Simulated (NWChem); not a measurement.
```csv
,SMILES,formula,geometry optimised at
A,C1CCCCCCC1,C8H16,PBE0/def2-SVP
B,[O]=[Re](=[O])([CH3])=[O],CH3O3Re,PBE-D3(BJ)/def2-SVP
C,C=C[Se]C,C3H6Se,PBE0/def2-SVP
D,[SiH2]=C,CH4Si,PBE0-D3(BJ)/def2-TZVP
```

Q: Rank by dipole moment, lowest first, as NWChem gives it at r2SCAN/def2-SVP; def2 core potentials past Kr. Flexible species stand in one conformer each, which need not be the lowest.

A: A (0.07 D), D (0.53 D), C (1.41 D), B (3.31 D)
